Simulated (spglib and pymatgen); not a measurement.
Space group P4/nbm, origin choice 1 (No. 125); a = 5.914 Å, b = 5.914 Å, c = 7.494 Å, α = 90.00°, β = 90.00°, γ = 90.00°

| atom | site | symmetry | x | y | z |
|---|---|---|---|---|---|
| Dy | 2c | -42m | 0.0000 | 0.5000 | 0.0000 |
| Ga | 4g | 4.. | 0.0000 | 0.0000 | 0.1613 |
| Ga | 8m | ..m | 0.1848 | 0.3152 | 0.3496 |

All Dy atoms are moved by 0.15 Å along [110], the rest is kept.

**Question.** Which space group has the crystal after this change?

**Answer.** Orthorhombic, point group mm2 (order 4, from 16), Pearson symbol oS28. Sites in one of the equivalent settings:

Space group Aem2 (No. 39); a = 7.494 Å, b = 8.363 Å, c = 8.363 Å, α = 90.00°, β = 90.00°, γ = 90.00°

| atom | site | symmetry | x | y | z |
|---|---|---|---|---|---|
| Dy | 4c | .m. | 0.0000 | 0.2500 | 0.2679 |
| Ga | 8d | 1 | 0.1613 | 0.0000 | 0.0000 |
| Ga | 8d | 1 | 0.6504 | 0.0652 | 0.2500 |
| Ga | 4c | .m. | 0.3496 | 0.2500 | 0.0652 |
| Ga | 4c | .m. | 0.3496 | 0.2500 | 0.4348 |

Structure: Materials Project mp-1104534, relaxed with DFT. By spglib and pymatgen, symprec 0.01 Å.
